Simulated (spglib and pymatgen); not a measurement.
Space group Pbcn (No. 60); a = 12.3852 Å, b = 7.3436 Å, c = 14.8080 Å, α = β = γ = 90.00°

```
atom  site  symmetry       x       y       z
----  ----  --------  ------  ------  ------
Rb      8d         1  0.1328  0.3376  0.4585
Hg      4c       .2.  0.0000  0.1015  0.2500
Hg      8d         1  0.3418  0.1558  0.2483
Te      8d         1  0.5793  0.3570  0.1123
Te      8d         1  0.1542  0.3308  0.1582
```

Primitive lattice vectors (Å):
```
12.3852   0.0000   0.0000
 0.0000   7.3436   0.0000
 0.0000   0.0000  14.8080
```

### Question
Compute the reciprocal basis b1, b2, b3 (a_i·b_j = 2π δ_ij).

### Answer
rows in 1/Å:
```
0.5073  0.0000  0.0000
0.0000  0.8556  0.0000
0.0000  0.0000  0.4243
```

Zone volume 0.1842 Å⁻³.

### Question
Reduce the Γ-centred 2×3×2 Monkhorst–Pack mesh by symmetry and time reversal: how many points are left?

### Answer
8 of 12.

Structure: Materials Project mp-29107, relaxed with DFT. By spglib and pymatgen, symprec 0.01 Å.
